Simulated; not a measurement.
# Straining HfS2 (1T monolayer): density functionals against G0W0

Aim: how the gap of HfS2 (1T monolayer) follows strain, by a semilocal functional, a hybrid and G0W0.

Main program and level: unnamed code; a semilocal functional, HSE06 and G0W0, plane waves, PAW.

## 1. Set-up

The cell holds 3 atoms: 1 Hf and 2 S. Its edges and angles: a = 3.656 Å, b = 3.656 Å, c = 29.000 Å, α = 90.0°, β = 90.0°, γ = 120.0°. Vacuum lies along c.

As a file:

```cif
data_structure
_symmetry_space_group_name_H-M 'P 1'
_symmetry_Int_Tables_number 1
_cell_length_a 3.6557
_cell_length_b 3.6557
_cell_length_c 29.0000
_cell_angle_alpha 90.000
_cell_angle_beta 90.000
_cell_angle_gamma 120.000
_cell_volume 335.65
loop_
_atom_site_label
_atom_site_type_symbol
_atom_site_fract_x
_atom_site_fract_y
_atom_site_fract_z
_atom_site_occupancy
Hf1 Hf 0.00000 0.00000 0.50000 1
S2 S 0.33333 0.66667 0.54980 1
S3 S 0.66667 0.33333 0.45020 1
```

The start is a generated structure, not a measured one. Spin-orbit coupling is left out unless a step names it. The Coulomb interaction is cut off across the vacuum.

## 2. Unstrained: relaxing the ions

Gaps follow bond lengths, so the structure is brought to rest first.

This step: DFT, PBE, plane waves, PAW; PAW set soft_1.

File input.yaml:

```yaml
crystal:
  lattice:
    - [3.6557486414, 0.0, 0.0]
    - [-1.8278743207, 3.1659711933, 0.0]
    - [0.0, 0.0, 29.0]
  atoms:
    - { symbol: Hf, position: [0.0, 0.0, 0.5] }
    - { symbol: S, position: [0.3333333333, 0.6666666667, 0.5497995919] }
    - { symbol: S, position: [0.6666666667, 0.3333333333, 0.4502004081] }
  periodic: [true, true, false]
kpoints:
  mp_grid: { grid: [6, 6, 1] }
hamiltonian:
  xc: pbe
  pseudopotentials: { kind: paw, paw: { folder: soft_1 } }
scf:
  occupations: { method: fermi_dirac, width: 0.02 }
relax:
  f_tol: 0.01
```

On the command line:

```console
$ dft run input.yaml --threads 2 --pin off --max-ram 73728MiB --backend cuda --events-out ev --progress --plain --runs-dir out --devices 1 --max-vram 13GiB
```

Numbers of over 12 decimals in the logs are rounded to 6 here.

Output:

```text
GPUs: using 1 of 1 available (devices: 1).
Engine: dft, x86_64-unknown-linux-gnu
Pseudopotentials: kind: paw
Pseudopotential: Hf, paw, valence charge 26, recommended cutoff 420 eV (normal), soft_1/Hf.paw
Pseudopotential: S, paw, valence charge 6, recommended cutoff 420 eV (normal), soft_1/S.paw
Functional definition: PBE
  parameter kappa = 0.804
  parameter beta = 0.066725
  exchange = pbe_x(kappa = kappa, mu = beta*pi^2/3)
  correlation = pbe_c(beta = beta)
device memory: the entry about to start is reckoned to put 1.9 GiB on a device that reports 48.0 GiB free (of which the cap on the GPU budget leaves the run 13.0 GiB)
GPU FFT provider: cuFFT
GPU libraries: cuBLAS 13.8.2, cuFFT 12.4.0, cuSOLVER 12.3.4
Crystal: 3 atoms, lattice volume = 335.646 Å³
Basis set: ecut = 420 eV, 6433 PW (Γ), exchange–correlation on 50×50×400 points (8 copies of the dense FFT grid, shifted against one another)
Bands: 23, of which v1, the nominal top of the filled ones, is band 19 counted from 1 (18 counted from 0)
Symmetry: 12 space group operations
Space group: P-3m1 (ITA 164), of the structure as read, at distance tolerance 6.9e-5 Å
k-points: 7 of 36
Non-local potential: Hf, projectors of the file, l = 0: 3, l = 1: 2, l = 2: 2, l = 3: 3
Non-local potential: S, projectors of the file, l = 0: 2, l = 1: 2, l = 2: 1
PAW form: soft (Blöchl's): semilocal exchange-correlation on the pseudo side does not see the compensation charge
PAW one-centre angular grid: Hf, 590 points (default); XC on 64 Gauss nodes
PAW one-centre angular grid: S, 110 points (default); XC on 64 Gauss nodes
Initial density: superposition of atomic densities (neutral atoms: chi_scale 0, normalization atom)
Initial wavefunctions: pseudopotential atomic-orbital guess
GPU buffer pool allocated for 125000 grid points (all kernels)
GPU transforms: local potential and band sums: pruned to the plane-wave sphere, on 25×25×200
Functional: x = pbe(κ = 0.804, μ = 0.219515), c = pbe(β = 0.066725)
SCF iter   1: F=—  HF=-17531.972675 eV  |F-HF|=—  |Δ(HF+E_count)|=         —  Δρ=2.41e-2  dr2=3.22e0  ethr=3.10e-3  ⟨swp⟩=15.0  Hψ=1270  notcnv=0
preconditioner: auto → none  [insulator: Δε(μ)=2.312 eV  Ē_g=11.523 eV  σ=0.020 eV  W_gap=1.00  n_scr=16 (ndim 8)  ℏωp=11.1 eV  f_vac=0.770  D(μ)=0.00/eV (n_scr^D=0)  ε∞_Penn≈1.9]
SCF iter   2: F=—  HF=-17531.294593 eV  |F-HF|=—  |Δ(HF+E_count)|=   6.78e-1  Δρ=1.34e-2  dr2=1.22e0  ethr=3.10e-3  ⟨swp⟩=4.1  Hψ=468  notcnv=0
SCF iter   3: F=—  HF=-17531.073469 eV  |F-HF|=—  |Δ(HF+E_count)|=   2.21e-1  Δρ=6.35e-3  dr2=2.38e-1  ethr=3.10e-3  ⟨swp⟩=4.1  Hψ=395  notcnv=0
SCF iter   4: F=—  HF=-17531.037203 eV  |F-HF|=—  |Δ(HF+E_count)|=   3.63e-2  Δρ=3.12e-3  dr2=2.29e-2  ethr=6.25e-4  ⟨swp⟩=3.3  Hψ=359  notcnv=0
SCF iter   5: F=—  HF=-17531.038779 eV  |F-HF|=—  |Δ(HF+E_count)|=   1.58e-3  Δρ=7.52e-4  dr2=1.09e-3  ethr=6.02e-5  ⟨swp⟩=3.7  Hψ=397  notcnv=0
SCF iter   6: F=—  HF=-17531.038529 eV  |F-HF|=—  |Δ(HF+E_count)|=   2.51e-4  Δρ=1.96e-4  dr2=1.62e-4  ethr=2.87e-6  ⟨swp⟩=2.7  Hψ=325  notcnv=0
SCF iter   7: F=—  HF=-17531.038504 eV  |F-HF|=—  |Δ(HF+E_count)|=   2.45e-5  Δρ=4.39e-5  dr2=3.81e-6  ethr=4.26e-7  ⟨swp⟩=3.6  Hψ=395  notcnv=0
SCF iter   8: F=-17531.038505 eV  HF=-17531.038505 eV  |F-HF|=5.27e-8  |Δ(HF+E_count)|=   5.98e-7  Δρ=1.16e-5  dr2=3.99e-7  ethr=6.58e-9  ⟨swp⟩=7.1  Hψ=838  notcnv=0
SCF 1 converged in 8 iterations: F = -17531.038505 eV  dr2 = 3.99e-7
[...]
relax step   1: F+E_penalty+E_count = -17531.03850462 eV  Δ(F+E_penalty+E_count) = +0.000e0 eV  max|allowed force component| = 2.303e-3 eV/Å  Δτ_max = 0.0000 Å  (8 SCF iters, dr2 threshold 2.50e-6 eV, accepted)
device memory: the entry about to start is reckoned to put 1.9 GiB on a device that reports 48.0 GiB free (of which the cap on the GPU budget leaves the run 13.0 GiB)
GPU FFT provider: cuFFT
GPU libraries: cuBLAS 13.8.2, cuFFT 12.4.0, cuSOLVER 12.3.4
[...]
GPU buffer pool allocated for 125000 grid points (all kernels)
GPU transforms: local potential and band sums: pruned to the plane-wave sphere, on 25×25×200
[...]
SCF 2 converged in 3 iterations: F = -17531.038505 eV  dr2 = 4.21e-8
relax step   2: F+E_penalty+E_count = -17531.03850474 eV  Δ(F+E_penalty+E_count) = -1.211e-7 eV  max|allowed force component| = 2.529e-3 eV/Å  Δτ_max = 0.0000 Å  (3 SCF iters, accepted)
SCF converged after 3 iterations
Free energy (F): -17531.038505 eV
Harris-Foulkes:  -17531.038505 eV  (|F-HF|=2.20e-8)
Internal energy: -17531.038505 eV  (E = F + TS)
E sigma→0 (E₀):  -17531.038505 eV
Fermi energy:    -5.756157 eV
--- Per-component energies (eV) ---
  E_band       = -791.956017
  E_kinetic    = 614.875120
  E_local      = -77172.818818  (includes V_loc(G=0)·N_el)
  E_nonlocal   = 129.915485
  E_hartree    = 38066.641138
  E_xc         = -443.402175
  E_vxc        = -418.864354  (∫ρ·V_xc dr)
  E_paw        = -8914.580095  (= ΣΔE_a)
  E_vpaw       = -78.368637  (= ΣTr[D̂ρ^β])
  E_aug_tail   = 0.000081  (compensation charges beyond the density's cutoff)
  E_ewald      = 30188.330760
  E_smearing   = -0.000000  (= −TS)
  E_closure    = -0.000000  (closes the sum)
  Σ components = -17531.038505   (vs F -17531.038505, Δ=0.00e0)
--- Forces (eV/Å), atoms counted from 1 ---
  atom   1  Hf     0.00000000     0.00000000     0.00000000
  atom   2  S      0.00000000     0.00000000    -0.00252922
  atom   3  S      0.00000000    -0.00000000     0.00252922
  max |Σ_I F_I| component: 1.85e-17 eV/Å
--- Relaxed structure (2 steps of the walk, 2 accepted, 0 SCFs on fresh bases) ---
  F+E_penalty+E_count = -17531.03850474 eV   max|allowed force component| = 2.529e-3 eV/Å
  cell:  # Å, volume = 335.6459 Å³
    - [3.655749, 0.0, 0.0]
    - [-1.827874, 3.165971, 0.0]
    - [0.0, 0.0, 29.0]
  atoms:
    - { symbol: Hf, position: [0.0, 0.0, 0.5] }
    - { symbol: S, position: [0.333333, 0.666667, 0.5497995919] }
    - { symbol: S, position: [0.666667, 0.333333, 0.4502004081] }
```

Run time: 5.3 s. Hardware: 1 × NVIDIA H100 80GB HBM3 (shared by 6 runs) with 2 threads of AMD EPYC 7R13 (Zen 3), shared host; peak memory 0.95 GiB.

No atom moved by 0.005 Å in the relaxation.

## 3. Unstrained: PBE

input.yaml, the sections that differ from step 2:

```yaml
kpoints:
  mp_grid: { grid: [6, 6, 1] }
  band_path:
    path: [[0.0, 0.0, 0.0], [0.5, 0.0, 0.0], [0.3333333333, 0.3333333333, 0.0]]
    npoints: 1
scf:
  occupations: { method: fermi_dirac, width: 0.02 }
  n_extra_bands: 5
output:
  eigenvalues: true
  forces: true
  stress: true
  write_density: true
  write_potential: true
  elf: true
  volumetric_format: npy
# crystal, hamiltonian: as in step 2
# relax: removed
```

Output:

```text
[...]
GPUs: using 1 of 1 available (devices: 1).
[...]
GPU FFT provider: cuFFT
GPU libraries: cuBLAS 13.8.2, cuFFT 12.4.0, cuSOLVER 12.3.4
Crystal: 3 atoms, lattice volume = 335.646 Å³
Basis set: ecut = 420 eV, 6433 PW (Γ), exchange–correlation on 50×50×400 points (8 copies of the dense FFT grid, shifted against one another)
Bands: 24, of which v1, the nominal top of the filled ones, is band 19 counted from 1 (18 counted from 0)
Symmetry: 12 space group operations
[...]
k-points: 7 of 36
[...]
GPU buffer pool allocated for 125000 grid points (all kernels)
[...]
SCF iter   1: F=—  HF=-17531.972949 eV  |F-HF|=—  |Δ(HF+E_count)|=         —  Δρ=2.41e-2  dr2=3.23e0  ethr=3.10e-3  ⟨swp⟩=16.1  Hψ=1373  notcnv=0
[...]
SCF iter   9: F=-17531.038505 eV  HF=-17531.038505 eV  |F-HF|=6.55e-8  |Δ(HF+E_count)|=   1.47e-7  Δρ=3.67e-6  dr2=8.62e-8  ethr=2.63e-10  ⟨swp⟩=27.6  Hψ=2246  notcnv=0
SCF 1 converged in 9 iterations: F = -17531.038505 eV  dr2 = 8.62e-8
[...]
NSCF: frozen V_eff on 3 k-points
WARN: The input density's exchange-correlation potential varies sharply where the density is thin. Do not read a vacuum level from v_tot or v_xc, or from such a field of the output density. On a cell that repeats whose density bears no net charge and no dipole along the vacuum's axis use v_es (v_loc + v_h of the components); under efield.dipole_correction with no amplitude use v_es + v_field, which holds any external [...]
SCF converged after 9 iterations
Free energy (F): -17531.038505 eV
[...]
Internal energy: -17531.038505 eV  (E = F + TS)
E sigma→0 (E₀):  -17531.038505 eV
Fermi energy:    -5.756121 eV
[...]
--- Forces (eV/Å), atoms counted from 1 ---
  atom   1  Hf     0.00000000     0.00000000     0.00000000
  atom   2  S      0.00000000     0.00000000    -0.00244743
  atom   3  S      0.00000000    -0.00000000     0.00244743
  max |Σ_I F_I| component: 4.34e-19 eV/Å
--- 2D stress c σ (N/m, compression-positive) ---
       -0.011946      -0.000000       0.000000
        0.000000      -0.011946       0.000000
        0.000000       0.000000       0.000000
  P = ½ c Tr σ = -0.0119 N/m
--- Band table (eV; the first three rows and the last of 7) ---
  k-point 0: bands = [... 15 lower, -9.0124, -7.2253, -6.4096, -6.4096, -4.3420, -4.3420, -3.5898, -1.0962, ... 1 higher]
  k-point 1: bands = [... 15 lower, -8.8663, -7.8825, -6.9794, -6.8448, -4.4572, -3.5879, -3.0743, -1.5264, ... 1 higher]
  k-point 2: bands = [... 15 lower, -8.8474, -8.7322, -7.4417, -7.2304, -4.9245, -2.7063, -2.4555, -0.7303, ... 1 higher]
  k-point 6: bands = [... 15 lower, -9.7715, -8.2093, -8.2093, -8.1415, -3.6401, -2.7857, -2.7857, -0.5122, ... 1 higher]
```

Run time: 3.9 s. Hardware: 1 × NVIDIA H100 80GB HBM3 (shared by 6 runs) with 2 threads; peak memory 1 GiB.

This step gave:

| Property | Result |
| --- | --- |
| gap | 1.315 eV |
| valence top at | Γ |
| conduction bottom at | M |
| least direct gap | 2.068 eV |
| cell height | 29.00 Å |
| thickness between outer atoms | 2.888 Å |
| ionisation potential (top face) | 6.410 eV |
| electron affinity (top face) | 5.094 eV |

The gap is indirect, with the least direct gap 0.75 eV higher.

## 4. Unstrained: G0W0

Now the one-shot GW correction: screening in the RPA, then the self-energy of the levels asked for. This step takes PAW set soft_1 files.

This step: G0W0 on PBE, plane waves, PAW; PAW set soft_1.

input.yaml, the sections that differ from step 3:

```yaml
kpoints:
  mp_grid: { grid: [6, 6, 1] }
scf:
  occupations: { method: fixed }
gw:
  n_empty_bands: 446
  ecut_chi: 70.0
  qp_bands: [v2, c2]
  qp_kpoints: band_edges
  screening: { model: contour_deformation }
# crystal, hamiltonian: as in step 3
# output: removed
```

Output:

```text
GPUs: using 1 of 1 available (devices: 1).
[...]
GPU FFT provider: cuFFT
GPU libraries: cuBLAS 13.8.2, cuFFT 12.4.0, cuSOLVER 12.3.4
Crystal: 3 atoms, lattice volume = 335.646 Å³
Basis set: ecut = 420 eV, 6433 PW (Γ)
Bands: 23, of which v1, the nominal top of the filled ones, is band 19 counted from 1 (18 counted from 0)
Symmetry: 12 space group operations
[...]
k-points: 7 of 36
[...]
GPU buffer pool allocated for 125000 grid points (all kernels)
[...]
SCF iter   1: F=—  HF=-17531.971588 eV  |F-HF|=—  |Δ(HF+E_count)|=         —  Δρ=2.39e-2  dr2=3.19e0  ethr=3.10e-3  ⟨swp⟩=6.7  Hψ=876  notcnv=0  defer=13
[...]
SCF iter  10: F=-17531.038527 eV  HF=-17531.038527 eV  |F-HF|=2.59e-8  |Δ(HF+E_count)|=   2.52e-8  Δρ=2.11e-6  dr2=3.11e-8  ethr=2.63e-10  ⟨swp⟩=3.0  Hψ=339  notcnv=0
SCF 1 converged in 10 iterations: F = -17531.038527 eV  dr2 = 3.11e-8
[...]
G₀W₀ screening: q 1/7
[... further progress lines ...]
SCF converged after 10 iterations
Free energy (F): -17531.038527 eV
[...]
Internal energy: -17531.038527 eV  (E = F + TS)
E sigma→0 (E₀):  -17531.038527 eV
Fermi energy:    -6.409530 eV
[...]
--- Band table (eV; the first three rows and the last of 7) ---
  k-point 0: bands = [... 15 lower, -9.0124, -7.2252, -6.4095, -6.4095, -4.3420, -4.3420, -3.5897, -1.0945]
  k-point 1: bands = [... 15 lower, -8.8663, -7.8824, -6.9793, -6.8448, -4.4572, -3.5879, -3.0743, -1.5262]
  k-point 2: bands = [... 15 lower, -8.8473, -8.7322, -7.4417, -7.2303, -4.9245, -2.7063, -2.4555, -0.7300]
  k-point 6: bands = [... 15 lower, -9.7715, -8.2093, -8.2093, -8.1415, -3.6402, -2.7857, -2.7857, -0.5122]
--- G₀W₀: contour deformation, 7 samples at zero and on the imaginary axis and 2 off it, 36 q-points, 446 empty bands' worth ---
  eigenvalues of the whole cell's RPA ε∞ on this k-mesh (on a slab, of 1 + 4πα/V) = 1.1547, 3.0357, 3.0357; static W/v taken at q = 0 is 0.535323
  gw.qp_kpoints: band_edges: 7 of 7 stored k-points solved, in 1 pass; an edge of the gap read off the rows below is read off those points alone
    ik  band        ε_KS         Σx   Σc(E_QP)       V_xc       Z   E_QP_lin       E_QP  E_QP is
     0    18     -6.4095   -18.5745     1.7956   -16.2587  0.7299    -6.9382    -6.9297  root
     0    19     -6.4095   -18.5745     1.7956   -16.2587  0.7299    -6.9382    -6.9297  root
     0    20     -4.3420   -10.7023    -4.3790   -15.8542  0.7347    -3.5465    -3.5692  root
     0    21     -4.3420   -10.7023    -4.3790   -15.8542  0.7347    -3.5465    -3.5692  root
     1    18     -6.9793   -18.0891     1.7643   -15.7866  0.7253    -7.5272    -7.5174  root
     1    19     -6.8448   -17.8476     2.1296   -15.1194  0.7183    -7.4567    -7.4434  root
     1    20     -4.4572   -10.3643    -4.1566   -15.2494  0.7362    -3.7092    -3.7287  root
     1    21     -3.5879   -11.1578    -4.5380   -16.4641  0.7187    -2.7955    -2.8196  root
[...]
6    18     -8.2093   -18.3245     2.6356   -15.1213  0.6798    -8.7918    -8.7768  root
     6    19     -8.1415   -18.0939     2.7247   -14.6866  0.7012    -8.8461    -8.8241  root
     6    20     -3.6402   -10.2367    -4.7625   -15.7573  0.7265    -2.8594    -2.8821  root
     6    21     -2.7857   -10.9729    -4.8552   -16.6039  0.7029    -1.9867    -2.0099  root
```

Elapsed: 20 s, on 1 × NVIDIA H100 80GB HBM3 (shared by 6 runs) with 2 threads; peak memory 1.8 GiB; 25 s of CPU time.

Numbers from this step:

```yaml
bands_summed: 465
plane_waves_in_the_screening_matrix: 477
q_points_in_the_mesh: 36
g0w0_gap_on_the_mesh: 2.502 eV
k_of_the_valence_top: 0, 0, 0
k_of_the_conduction_bottom: 0, -0.5, 0
starting_gap_on_the_mesh: 1.315 eV
z_at_the_valence_top: 0.7299
z_at_the_conduction_bottom: 0.7396
least_direct_g0w0_gap_on_the_computed_points: 3.361 eV
```

The gap on the mesh goes from 1.31 eV to 2.50 eV, a correction of +1.19 eV. Between the two edge states, bare exchange in place of the xc potential would open the gap by 6.66 eV, and correlation takes back 5.47 eV.

## 5. Unstrained: excitons

Optical absorption needs the electron-hole interaction, solved here in a basis of vertical transitions on the mesh. The screening is rebuilt for this mesh, statically, with 157 empty bands and 90 eV, which need not match the G0W0 run that gave the shift.

This step: Bethe-Salpeter equation with static RPA screening on PBE, plane waves, PAW; PAW set soft_1.

input.yaml, the sections that differ from step 4:

```yaml
kpoints:
  mp_grid: { grid: [9, 9, 1] }
gw:
  n_empty_bands: 157
  ecut_chi: 90
  qp_bands: [v1, c1]
  qp_kpoints: []
  bse:
    transition_bands: [v3, c2]
    qp_source: scissors
    spin: singlet
    broadening: 0.05
    e_max: 6
    de: 0.05
    n_excitons: 12
    scissors: 1.293
# crystal, hamiltonian, scf: as in step 4
```

Output:

```text
GPUs: using 1 of 1 available (devices: 1).
[...]
GPU FFT provider: cuFFT
GPU libraries: cuBLAS 13.8.2, cuFFT 12.4.0, cuSOLVER 12.3.4
Crystal: 3 atoms, lattice volume = 335.646 Å³
Basis set: ecut = 420 eV, 6433 PW (Γ)
Bands: 23, of which v1, the nominal top of the filled ones, is band 19 counted from 1 (18 counted from 0)
Symmetry: 12 space group operations
[...]
k-points: 12 of 81
[...]
GPU buffer pool allocated for 125000 grid points (all kernels)
[...]
SCF iter   1: F=—  HF=-17531.975840 eV  |F-HF|=—  |Δ(HF+E_count)|=         —  Δρ=2.39e-2  dr2=3.16e0  ethr=3.10e-3  ⟨swp⟩=7.5  Hψ=1594  notcnv=0  defer=21
[...]
SCF iter  10: F=-17531.048000 eV  HF=-17531.048000 eV  |F-HF|=1.30e-8  |Δ(HF+E_count)|=   1.06e-7  Δρ=1.50e-6  dr2=5.15e-9  ethr=2.63e-10  ⟨swp⟩=14.3  Hψ=1690  notcnv=0
SCF 1 converged in 10 iterations: F = -17531.048000 eV  dr2 = 5.15e-9
[...]
k-point 11: bands = [... 15 lower, -9.7732, -8.2111, -8.2111, -8.1442, -3.6362, -2.7839, -2.7839, -0.5103]
--- G₀W₀: static screening alone, 81 q-points, 157 empty bands' worth ---
[...]
bands read: the sum over 176 bands ends inside a degenerate multiplet in 1 slot, whose members it reads at an even weight; the widest, k=11: bands 176 to 177 (counted from 1) at 1/2 each
  no quasiparticle row is asked (gw.qp_kpoints: []): no self-energy is formed
--- BSE, the full Hamiltonian: transition bands 17..21 (1-based), QP source scissors Δ = 1.2930 eV, η = 0.0500 eV ---
  direct gap over the transition bands E_g = 3.3675 eV
  independent-particle ε₂ (isotropic): the first peak in photon energy that reaches 0.5 of the largest value on the photon grid stands at 3.7000 eV
  singlet: D = 492 transitions (at most N_k N_v N_c = 81·3·3), matrices of 0.32 MB by symmetry, their asymmetry as assembled 1.58e-12
    solver: dense (492 poles)
    ε₂ (isotropic): the first peak in photon energy that reaches 0.5 of the largest value on the photon grid stands at 2.6000 eV
    lowest excitons Ω (binding E_g − Ω): Ω1 = 2.5356 eV (0.8318 eV) Ω2 = 2.5735 eV (0.7939 eV) Ω3 = 2.5735 eV (0.7939 eV)
[key lines of the parts left out:]
SCF converged after 10 iterations
Free energy (F): -17531.048000 eV
Fermi energy:    -6.413272 eV
```

Run time: 24 s. Hardware: 1 × NVIDIA H100 80GB HBM3 (shared by 6 runs) with 2 threads; peak memory 2.1 GiB; 33 s of CPU time.

This step gave:

| Property | Result |
| --- | --- |
| lowest singlet exciton | 2.536 eV |
| binding of the lowest state below the direct gap | 0.8318 eV |
| first strong exciton (over a fiftieth of the strongest listed) | 2.574 eV |
| direct gap of the transition levels | 3.367 eV |
| transitions in the window | 492 |

The lowest singlet stands at 2.536 eV, 0.832 eV under the least direct gap on its mesh.

[end of part 1 of 5]

[Paths, hosts, dates, memory and timing lines, banners, echoed tables and standing remarks are left out of the program output.]

[Logs are printed without paths, hosts, clocks, repeated set-up lines and the standing remarks that a program may print on its own settings, such as how far it seeks lower states.]

[Runs of the session that timed out or met a known fault of the program may be left out.]

[Cells called generated may have been cut or substituted from an entry of the Crystallography Open Database or the Materials Project.]

[Hosts, paths, dates, database ids (printed as entryN), source tags and the programs' standing remarks are cut or masked in the printed files.]
